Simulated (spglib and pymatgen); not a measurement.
Space group P2₁/c (No. 14); a = 6.2289 Å, b = 8.0511 Å, c = 12.1309 Å, α = 90.00°, β = 116.08°, γ = 90.00°

```
atom  site  symmetry       x       y       z
----  ----  --------  ------  ------  ------
K       4e         1  0.7871  0.2027  0.0824
K       4e         1  0.4996  0.0042  0.2646
Te      4e         1  0.1505  0.2291  0.4245
O       4e         1  0.3134  0.3833  0.3811
O       4e         1  0.2255  0.0241  0.3895
O       4e         1  0.2418  0.2441  0.0888
O       4e         1  0.1728  0.7597  0.1557
```

Task: List all atoms of the conventional cell.

Result: 28 atoms, in fractional coordinates:

```json
[
 {"atom": "K", "x": "0.2129", "y": "0.7027", "z": "0.4176"},
 {"atom": "K", "x": "0.2129", "y": "0.7973", "z": "0.9176"},
 {"atom": "K", "x": "0.7871", "y": "0.2027", "z": "0.0824"},
 {"atom": "K", "x": "0.7871", "y": "0.2973", "z": "0.5824"},
 {"atom": "K", "x": "0.4996", "y": "0.0042", "z": "0.2646"},
 {"atom": "K", "x": "0.4996", "y": "0.4958", "z": "0.7646"},
 {"atom": "K", "x": "0.5004", "y": "0.5042", "z": "0.2354"},
 {"atom": "K", "x": "0.5004", "y": "0.9958", "z": "0.7354"},
 {"atom": "Te", "x": "0.1505", "y": "0.2291", "z": "0.4245"},
 {"atom": "Te", "x": "0.1505", "y": "0.2709", "z": "0.9245"},
 {"atom": "Te", "x": "0.8495", "y": "0.7291", "z": "0.0755"},
 {"atom": "Te", "x": "0.8495", "y": "0.7709", "z": "0.5755"},
 {"atom": "O", "x": "0.3134", "y": "0.1167", "z": "0.8811"},
 {"atom": "O", "x": "0.3134", "y": "0.3833", "z": "0.3811"},
 {"atom": "O", "x": "0.6866", "y": "0.6167", "z": "0.6189"},
 {"atom": "O", "x": "0.6866", "y": "0.8833", "z": "0.1189"},
 {"atom": "O", "x": "0.2255", "y": "0.0241", "z": "0.3895"},
 {"atom": "O", "x": "0.2255", "y": "0.4759", "z": "0.8895"},
 {"atom": "O", "x": "0.7745", "y": "0.5241", "z": "0.1105"},
 {"atom": "O", "x": "0.7745", "y": "0.9759", "z": "0.6105"},
 {"atom": "O", "x": "0.2418", "y": "0.2441", "z": "0.0888"},
 {"atom": "O", "x": "0.2418", "y": "0.2559", "z": "0.5888"},
 {"atom": "O", "x": "0.7582", "y": "0.7441", "z": "0.4112"},
 {"atom": "O", "x": "0.7582", "y": "0.7559", "z": "0.9112"},
 {"atom": "O", "x": "0.1728", "y": "0.7403", "z": "0.6557"},
 {"atom": "O", "x": "0.1728", "y": "0.7597", "z": "0.1557"},
 {"atom": "O", "x": "0.8272", "y": "0.2403", "z": "0.8443"},
 {"atom": "O", "x": "0.8272", "y": "0.2597", "z": "0.3443"}
]
```

Coordinates from mp-773785 of the Materials Project (computed, not measured). (spglib and pymatgen; tolerance 0.01 Å.)
